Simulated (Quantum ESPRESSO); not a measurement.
Quadrupole interaction in SrCaI4

```xyz
6
Lattice="5.3983 -5.4002 0.0000 5.3983 5.4002 0.0000 0.0000 0.0000 4.7877" Properties=species:S:1:pos:R:3 pbc="T T T"
Sr     0.0000     0.0000     0.0000
Ca     5.3983     0.0000     2.3939
I      2.2381     0.0000     2.3939
I      8.5584     0.0000     2.3939
I      5.3983    -2.0763     0.0000
I      5.3983     2.0763     0.0000
```
The cell comes from the Materials Project (a computed structure). It is SrCaI4 in Cmmm; whether this form has been observed was not checked. Stability against distortions was not tested.

Principal values are ordered |Vxx| ≤ |Vyy| ≤ |Vzz|, η = (Vxx − Vyy)/Vzz, and C_Q = eQVzz/h is given by its size. Cores are frozen. Sr, Ca, I had no test against all-electron runs. Spin–orbit coupling is left out, a limit on I. Where η passes 0.9 the sign of Vzz means little.

Quadrupole moments taken as inputs (sizes, barn, from the tables of PySCF and pymatgen): ⁸⁷Sr 0.305, ⁴³Ca 0.0408, ¹²⁷I 0.696.

Q: What do the calculations give at each independent site (field gradients by the PAW reconstruction of the field gradient on a scalar-relativistic PBE ground state (a modified build of Quantum ESPRESSO, JTH datasets), 20 Ha, k-mesh 3×3×5 through Γ)?

A: 
```json
[
 {"site": "Sr (atom 1)", "site symmetry": "mmm", "Vzz (10²¹ V/m²)": "1.13", "η_Q": "0.00", "∣C_Q∣ (MHz)": "8.35 (⁸⁷Sr)"},
 {"site": "Ca (atom 2)", "site symmetry": "mmm", "Vzz (10²¹ V/m²)": "-0.57", "η_Q": "0.18", "∣C_Q∣ (MHz)": "0.57 (⁴³Ca)"},
 {"site": "I1 (atoms 3, 4)", "site symmetry": "2mm", "Vzz (10²¹ V/m²)": "-17.74", "η_Q": "0.90", "∣C_Q∣ (MHz)": "299 (¹²⁷I)"},
 {"site": "I2 (atoms 5, 6)", "site symmetry": "m2m", "Vzz (10²¹ V/m²)": "-19.93", "η_Q": "0.28", "∣C_Q∣ (MHz)": "335 (¹²⁷I)"}
]
```
